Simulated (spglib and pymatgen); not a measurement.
Simulated powder pattern, Cu Kα, λ = 1.54184 Å (kinematic, ideal powder, no thermal factors, no anomalous dispersion; the 14 strongest lines at most, above 1 %, up to 2θ = 90°):

```csv
2θ (°),I/Imax (%)
15.58,40
21.43,93
23.02,37
25.01,32
27.98,65
28.40,21
31.14,100
33.05,37
33.73,42
39.47,58
46.04,26
46.07,35
46.17,29
58.49,23
```

Question: Which structure gives this pattern?
(A) In2AgS3Cl, R-3m, hexagonal axes (No. 166), a = b = 7.8768 Å, c = 18.8360 Å, α = β = 90.00°, γ = 120.00°
(B) InBi2S4Cl, C2/m (No. 12), a = 12.6028 Å, b = 3.9428 Å, c = 8.6122 Å, α = γ = 90.00°, β = 115.52°
(C) Rb2InBiCl6, Fm-3m (No. 225), a = b = c = 11.4099 Å, α = β = γ = 90.00°
(D) AgBiSCl2, Cmcm (No. 63), a = 4.0705 Å, b = 14.1704 Å, c = 8.7045 Å, α = β = γ = 90.00°

Answer: B, InBi2S4Cl, C2/m (No. 12), a = 12.6028 Å, b = 3.9428 Å, c = 8.6122 Å, α = γ = 90.00°, β = 115.52°

Other candidates: In2AgS3Cl, DFT-relaxed, Materials Project mp-1224076; Rb2InBiCl6, DFT-relaxed, Materials Project mp-1114071; AgBiSCl2, DFT-relaxed, Materials Project mp-556094.

Coordinates from mp-559521 of the Materials Project (computed, not measured). By spglib and pymatgen, symprec 0.01 Å.
